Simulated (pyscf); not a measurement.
5 gas-phase steps of one pattern: substitution at C on the doublet surface, C–H broken and C–Si or C–Sn formed. Optimised with ωB97X-D3(BJ)/def2-SVP in PySCF. Electronic energies in kJ/mol, from the separated reactants; ΔE‡ at ωB97M-D3(BJ)/def2-TZVP, beside the barrier at r²SCAN/def2-TZVP on the same structures. Rows were drawn at random from the steps of this pattern with a verified saddle, stable references and no exit in the data more than 5 kcal/mol lower.

```
row                                                     step  ΔE‡(r²SCAN)    ΔE‡
---  -------------------------------------------------------  -----------  -----
1    H₃Si–O–SiH•–O–SiH₃ + CH₄ -> H₃C–SiH(O–SiH₃)–O–SiH₃ + H•        172.8  186.1
2             CH₄ + H₃C–Si•(OH)–OH → H₃C–Si(CH₃)(OH)–OH + H•        180.8  192.6
3                     SiH₃• + H₃C–SiH₃ -> H₃Si–CH₂–SiH₃ + H•        158.5      ?
4                        CH₄ + H₃C–SiH₂• → H₃C–SiH₂–CH₃ + H•        177.6  193.5
5               CH₄ + Cl–Sn•(Cl)–Cl → H₃C–Sn(Cl)(Cl)–Cl + H•        205.3  231.3
```

Problem. From a straight line through the complete rows, estimate the missing barrier and say how far the line can be trusted.

Solution. Over the 4 complete rows the means are +184.1 (ΔE‡(r²SCAN)) and 200.9 (ΔE‡); least squares gives b = 1.41 and a = -58.7 kJ/mol, with residuals of 2.1 kJ/mol (root mean square; largest 3.6, row 2). For row 3: -58.7 + 1.41 × (+158.5) = 164.8 kJ/mol, an extrapolation. The computed barrier is 172.5 kJ/mol, 7.7 over the line. The line follows the complete rows closely but misses this one by more than their scatter. Each barrier is that of the saddle found. Elements past Kr carry the def2 core potentials, without spin-orbit coupling.
